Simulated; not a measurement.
A self-consistent single point of a (110) slab of V (cut from a parent of space group no. 229; 5 atoms in the cell) with the unnamed code.

Level of theory: PBE (plane waves, PAW; the unnamed code).

```
V
1.0
    2.61094     0.00000     0.00000
   -3.48125     2.46162     0.00000
    0.00000     0.00000    22.52730
V
5
Direct
  0.00000   0.75000   0.31073
  0.00000   0.25000   0.40537
  0.00000   0.75000   0.50000
  0.00000   0.25000   0.59463
  0.00000   0.75000   0.68927
```

Reference input (self-consistent single point, DFT, PBE, plane waves, default PAW files): basis.ecutwfc = 420 eV; kpoints.mp_grid.grid = 12 12 1; hamiltonian.xc = pbe; hamiltonian.pseudopotentials = {kind: paw} (the program's default PAW files); scf.occupations.method = gaussian; scf.occupations.width = 0.1 eV. This run's input differs from it in these lines:

Input for the unnamed code:
```diff
@@ -12,3 +12,3 @@
 basis:
-  ecutwfc: 420.0
+  ecutwfc: 840.0
 kpoints:
```

Output, abridged:

```
SCF iter   1: F=—  HF=-14560.093733 eV  |F-HF|=—  |Δ(HF+E_count)|=         —  Δρ=1.44e-2  dr2=1.84e0  ethr=1.77e-3  ⟨swp⟩=8.0  Hψ=7338  notcnv=0
all-band conjugate gradients solve this SCF's bands
preconditioner: auto → LDOS
SCF iter   2: F=—  HF=-14560.055313 eV  |F-HF|=—  |Δ(HF+E_count)|=   3.84e-2  Δρ=5.93e-3  dr2=2.48e-1  ethr=1.77e-3  ⟨swp⟩=2.5  Hψ=2252  notcnv=0  defer=40
   [... lines left out ...]
SCF iter   6: F=—  HF=-14560.042204 eV  |F-HF|=—  |Δ(HF+E_count)|=   1.03e-5  Δρ=4.49e-5  dr2=5.25e-6  ethr=2.04e-7  ⟨swp⟩=1.7  Hψ=1834  notcnv=0  defer=41
SCF iter   7: F=—  HF=-14560.042372 eV  |F-HF|=—  |Δ(HF+E_count)|=   1.68e-4  Δρ=2.45e-5  dr2=2.19e-6  ethr=8.08e-9  ⟨swp⟩=2.4  Hψ=2457  notcnv=0  defer=28
SCF iter   8: F=—  HF=-14560.042373 eV  |F-HF|=—  |Δ(HF+E_count)|=   1.40e-7  Δρ=1.34e-5  dr2=5.44e-7  ethr=3.38e-9  ⟨swp⟩=1.9  Hψ=1876  notcnv=0  defer=28
SCF iter   9: F=-14560.042373 eV  HF=-14560.042373 eV  |F-HF|=6.34e-9  |Δ(HF+E_count)|=   1.56e-8  Δρ=1.81e-6  dr2=1.75e-8  ethr=1.54e-10  ⟨swp⟩=9.5  Hψ=7490  notcnv=0
SCF 1 converged in 9 iterations: F = -14560.042373 eV  dr2 = 1.75e-8
Free energy (F): -14560.042373 eV
Internal energy: -14559.996806 eV  (E = F + TS)
E sigma→0 (E₀):  -14560.019589 eV
Entropy (-TS):   -0.045567 eV (-9.113 meV/atom)
Fermi energy:    5.339920 eV
--- Forces (eV/Å), atoms counted from 1 ---
  atom   1  V      0.00000000     0.00000000     0.55195216
  atom   2  V      0.00000000     0.00000000    -0.30404307
  atom   3  V      0.00000000     0.00000000     0.00000000
  atom   4  V      0.00000000     0.00000000     0.30404307
  atom   5  V      0.00000000     0.00000000    -0.55195216
--- Stress (GPa, compression-positive) ---
       -4.973940       0.674249       0.000000
        0.674249      -4.497174       0.000000
        0.000000       0.000000      -3.773739
  P = ⅓ Tr σ = -4.4150 GPa (-44.150 kbar)
  The stress holds the Pulay correction. Without it, at fixed plane waves, as pw.x and ABINIT print it: P = -4.4169 GPa
```

The run converged in 9 iterations. Against the reference run the free energy goes down by 2.5 meV/atom and the largest force hardly changes (0.550 to 0.552 eV/Å).

The starting cell has typed, rounded lattice constants, without a prior relaxation at this level. The slab is cut from that crystal, and its faces are unrelaxed. Its lattice was rescaled by up to half a per cent. Spin polarisation is off.

Cost on one core of a shared machine: roughly 50 s.
